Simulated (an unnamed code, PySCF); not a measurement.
Gas-phase reaction (SMILES): C[Si](N)(N)N + F (HF) -> N[Si](N)(N)F + C (CH4); hydrogen fluoride cleaves one Si-C bond, a model of a ligand-exchange step.

Each molecule is optimised on its own at B3LYP-D3(BJ)/def2-TZVP (unnamed code), one conformer each, not searched for the lowest. Valence correlation only, unless marked. Spin-orbit coupling is left out. Non-relativistic. Basis-set limits of correlation are two-point, X^-3; Hartree-Fock from the larger set. The bracket is a focal-point correction in the basis named. Thermal terms are rigid-rotor harmonic-oscillator values from B3LYP-D3(BJ) frequencies (unnamed code or PySCF) at 298.15 K and 1 atm. 1 Eh = 627.5095 kcal/mol.

```csv
species,"E, RI-MP2/CBS(cc-pV(T+d)Z,cc-pV(Q+d)Z)+[CCSD(T)-MP2]/cc-pV(T+d)Z (unnamed code) (Eh)","E, r2SCAN-D4/def2-TZVPD (unnamed code + dftd4) (Eh)",H - E (Eh),G - E (Eh)
C[Si](N)(N)N,-496.77836,-497.35073,0.12547,0.08448
F (HF),-100.39237,-100.44728,0.01259,-0.00713
N[Si](N)(N)F,-556.77385,-557.36517,0.09094,0.05192
C (CH4),-40.46125,-40.49957,0.04840,0.02728
```

Question: Work out ΔE and ΔH, ΔG, ΔS and the equilibrium constant at 298.15 K at the first level, then ΔH at the second.

Answer: 
1. ΔE = [(-556.77385) + (-40.46125)] - [(-496.77836) + (-100.39237)] = -0.06437 Eh = -40.4 kcal/mol at RI-MP2/CBS(cc-pV(T+d)Z,cc-pV(Q+d)Z)+[CCSD(T)-MP2]/cc-pV(T+d)Z.
2. The terms H - E add up to 0.00128 Eh, so ΔH = (-0.06437 + (0.00128))×627.5095 = -39.6 kcal/mol.
3. The terms G - E add up to 0.00185 Eh, so ΔG = -39.2 kcal/mol, and ΔS = (0.00128 - (0.00185))×627509.5/298.15 = -1.2 cal/(mol K).
4. log10 K = -ΔG/(RT ln 10) = 28.7, with RT ln 10 = 1.3642 kcal/mol.
5. At r2SCAN-D4/def2-TZVPD the same steps give ΔE = -41.9 and ΔH = -41.1 kcal/mol, a shift of -1.5 from the first level.
6. These values are not checked against measurement here, since the tables used lack a sound gas-phase enthalpy of formation for at least one species.
